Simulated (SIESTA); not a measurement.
SIESTA 5.4.2, DFT, PBE, numerical atomic orbitals DZP, PseudoDojo PBE standard norm-conserving (rewritten from UPF to PSML): Be3N2 (from the phase in space group 194, mp-6977) (Be6N4), 10 atoms. Basis and mesh were picked for this test and aren't claimed converged.

| Quantity | Result |
|---|---|
| cell | 2.84, 2.84, 9.75 Å; 90, 90, 120° |
| task | scf |
| k mesh | 6×6×2 |
| PAO.BasisSize | DZP |
| PAO.EnergyShift | 0.01 Ry |
| MeshCutoff | 300 Ry |
| ElectronicTemperature | 300 K |
| MaxSCFIterations | 200 |
| SCF.DM.Tolerance | 0.0001 |
| PAO.Polarization.NonPerturbative | true |
| Diag.ParallelOverK | true |
| SolutionMethod | diagon (default) |
| Diag.Algorithm | Divide-and-Conquer (default) |
| SCF.H.Tolerance | 0.001 eV (default) |
| k-points | 46 |
| basis orbitals | 88 |
| electrons | 44 |
| real-space mesh | 30×30×108 |

Settings of this run: SCF.Mixer.Method = linear, SCF.Mixer.Weight = 0.25, SCF.Mixer.History = 6, SCF.Mix = Hamiltonian, SCF.Mix.First = true, SCF.Mixer.Restart = 0; 2 ranks.

| iteration | FreeEng (eV) | dDmax | dHmax (eV) |
|---|---|---|---|
| 1 | -3411.116874 | 0.848094 | 7.342687 |
| 2 | -3413.702785 | 0.125672 | 2.470975 |
| 3 | -3414.024038 | 0.052033 | 1.219167 |
| 4 | -3414.071371 | 0.027086 | 0.889351 |
| 5 | -3414.081213 | 0.023994 | 0.643144 |
| 6 | -3414.084421 | 0.019025 | 0.461715 |
| 7 | -3414.085846 | 0.014415 | 0.329971 |
| 8 | -3414.086560 | 0.010705 | 0.235226 |
| 9 | -3414.086933 | 0.007880 | 0.167459 |
| 10 | -3414.087129 | 0.005777 | 0.119127 |
| 11 | -3414.087232 | 0.004229 | 0.084707 |
| 12 | -3414.087287 | 0.003094 | 0.060213 |
| 13 | -3414.087316 | 0.002263 | 0.042788 |
| 14 | -3414.087331 | 0.001656 | 0.030396 |
| 15 | -3414.087339 | 0.001212 | 0.021585 |
| 16 | -3414.087344 | 0.000888 | 0.015322 |
| 17 | -3414.087346 | 0.000650 | 0.010871 |
| 18 | -3414.087347 | 0.000477 | 0.007709 |
| 19 | -3414.087348 | 0.000349 | 0.005463 |
| 20 | -3414.087348 | 0.000256 | 0.003950 |
| 21 | -3414.087348 | 0.000188 | 0.002874 |
| 22 | -3414.087348 | 0.000138 | 0.002091 |
| 23 | -3414.087349 | 0.000101 | 0.001521 |
| 24 | -3414.087349 | 0.000074 | 0.001106 |
| 25 | -3414.087349 | 0.000055 | 0.000805 |

It converged after 25 SCF iterations.

### Question
The cycle is slow. Which setting should be changed?

### Answer
One answer among several that fit: SCF.Mixer.Method = Pulay (9 SCF iterations) or SCF.Mixer.Method = Broyden (10 SCF iterations), all else kept. The first change moves the result by: energy equal as printed, forces (largest component) 0.024 meV/Å, pressure 0.0016 GPa. Counts are of single runs.
